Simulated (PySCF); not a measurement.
Gas-phase reaction: 3 H3SiNH2 + 3 C4H8 (isobutene) ⇌ 3 CH3NH2 + 3 CH3SiH3 + 2 C3H3 (propargyl)

Method: PySCF energies plus ideal-gas RRHO corrections (1 bar). † marks an energy on the PBE0/def2-TZVP geometry and frequencies; other levels use their own. MP2 freezes the core. 6-31G* has spherical d functions here. Open shells (unrestricted): C3H3 (propargyl) (multiplicity 2); the rest are closed-shell singlets. H3SiNH2: computed as isolated molecules; such fragments, hydroxides, amides, oligomers or adducts are transient or little studied in the gas. MP2 isn't extrapolated to the basis-set limit. Warning, spin contamination: C3H3 (propargyl) (HF/6-31G*, HF/def2-TZVP†, MP2/def2-TZVPP†).

```json
[
 {"level": "BLYP/def2-TZVP†", "ΔH°(298 K), kJ": "…"},
 {"level": "HF/6-31G*", "ΔH°(298 K), kJ": "575"},
 {"level": "HF/def2-TZVP†", "ΔH°(298 K), kJ": "…"},
 {"level": "M06-2X/def2-TZVP†", "ΔH°(298 K), kJ": "…"},
 {"level": "MP2/def2-TZVPP†", "ΔH°(298 K), kJ": "839"},
 {"level": "PBE/def2-SVP", "ΔH°(298 K), kJ": "701"},
 {"level": "PBE0/def2-QZVP†", "ΔH°(298 K), kJ": "…"},
 {"level": "PBE0/def2-SVP†", "ΔH°(298 K), kJ": "720"},
 {"level": "PBE0/def2-TZVP", "ΔH°(298 K), kJ": "717"},
 {"level": "ωB97M-V/def2-TZVP†", "ΔH°(298 K), kJ": "747"},
 {"level": "ωB97X-V/def2-TZVP†", "ΔH°(298 K), kJ": "749"}
]
```

Task: Fill in the missing entries.

Result: 
- BLYP/def2-TZVP†, ΔH°(298 K), kJ: 634
- HF/def2-TZVP†, ΔH°(298 K), kJ: 597
- M06-2X/def2-TZVP†, ΔH°(298 K), kJ: 755
- PBE0/def2-QZVP†, ΔH°(298 K), kJ: 716
